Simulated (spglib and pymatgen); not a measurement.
Here is the system:

```xyz
6
Lattice="4.5347 0.0000 0.0000 -2.2674 3.9272 0.0000 0.0000 0.0000 7.2768" Properties=species:S:1:pos:R:3 pbc="T T T"
Tm     0.0000     0.0000     3.5934
Tm     0.0000     0.0000     7.2318
Cu     0.0000     2.6181     6.0286
Cu     2.2674     1.3091     2.3901
Pb     0.0000     2.6181     1.6295
Pb     2.2674     1.3091     5.2679
```

Problem. Reduce this cell to its standard setting and name the space group.

Solution. Hexagonal, point group 6mm, Pearson symbol hP6; the primitive cell holds 6 atoms. Sites, in one of the equivalent choices of origin:

Space group P6₃mc (No. 186); a = b = 4.535 Å, c = 7.277 Å, α = β = 90.00°, γ = 120.00°

```json
[
 {"atom": "Tm", "site": "2a", "symmetry": "3m.", "x": "0.0000", "y": "0.0000", "z": "0.4938"},
 {"atom": "Cu", "site": "2b", "symmetry": "3m.", "x": "0.6667", "y": "0.3333", "z": "0.3285"},
 {"atom": "Pb", "site": "2b", "symmetry": "3m.", "x": "0.3333", "y": "0.6667", "z": "0.2239"}
]
```

The structure is the DFT-relaxed one (GGA, GGA+U or r2SCAN) of Materials Project entry mp-20663. By spglib and pymatgen, symprec 0.01 Å.
